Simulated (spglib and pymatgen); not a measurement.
An unreduced description of a crystal follows.

```yaml
crystal:
  lattice:
    - [-4.87506, 2.81462, 35.86214]
    - [3.25004, 0.00000, 35.86214]
    - [-1.62502, 2.81462, 35.86214]
  atoms:
    - { symbol: Mo, position: [0.93116, 0.35024, 0.98459] }
    - { symbol: Mo, position: [0.11788, 0.87030, 0.46454] }
    - { symbol: Mo, position: [0.55522, 0.97430, 0.36053] }
    - { symbol: Mo, position: [0.74194, 0.49436, 0.84048] }
    - { symbol: S, position: [0.07517, 0.49425, 0.84058] }
    - { symbol: S, position: [0.59793, 0.35035, 0.98449] }
    - { symbol: S, position: [0.16057, 0.57965, 0.75518] }
    - { symbol: S, position: [0.51253, 0.26495, 0.06989] }
    - { symbol: Se, position: [0.78875, 0.20783, 0.12700] }
    - { symbol: Se, position: [0.88435, 0.63677, 0.69807] }
    - { symbol: Se, position: [0.69513, 0.11421, 0.22062] }
    - { symbol: Se, position: [0.97797, 0.73039, 0.60445] }
```

Question: Determine the space group and list the independent atoms.

Answer: Trigonal, point group -3m, Pearson symbol hP12; the primitive cell holds 12 atoms. Sites, in one of the equivalent choices of origin:

Space group P-3m1 (No. 164); a = b = 3.250 Å, c = 35.862 Å, α = β = 90.00°, γ = 120.00°

```csv
atom,site,symmetry,x,y,z
Mo,2d,3m.,0.6667,0.3333,0.2813
Mo,2d,3m.,0.3333,0.6667,0.0946
Se,2d,3m.,0.6667,0.3333,0.0478
Se,2d,3m.,0.6667,0.3333,0.1414
S,2d,3m.,0.3333,0.6667,0.3240
S,2d,3m.,0.3333,0.6667,0.2386
```

Structure: Materials Project mp-1027492, relaxed with DFT. By spglib and pymatgen, symprec 0.01 Å.
